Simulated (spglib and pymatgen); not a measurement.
## VPt: a form to analyse

```
CELL_PARAMETERS angstrom
      4.39269     0.00000     0.00000
      0.00000     2.68240     0.00000
      0.00000     0.00000     4.77220
ATOMIC_POSITIONS crystal
  V  0.25000 0.00000 0.17052
  V  0.75000 0.00000 0.82948
  Pt 0.25000 0.50000 0.68047
  Pt 0.75000 0.50000 0.31953
```

### Question
Write the same structure as an XYZ file.

### Answer

```xyz
4
Lattice="4.3927 0.0000 0.0000 0.0000 2.6824 0.0000 0.0000 0.0000 4.7722" Properties=species:S:1:pos:R:3 pbc="T T T"
V      1.0982     0.0000     0.8138
V      3.2945     0.0000     3.9584
Pt     1.0982     1.3412     3.2473
Pt     3.2945     1.3412     1.5249
```

The structure is the DFT-relaxed one (GGA, GGA+U or r2SCAN) of Materials Project entry mp-1017531. (spglib and pymatgen; tolerance 0.01 Å.)
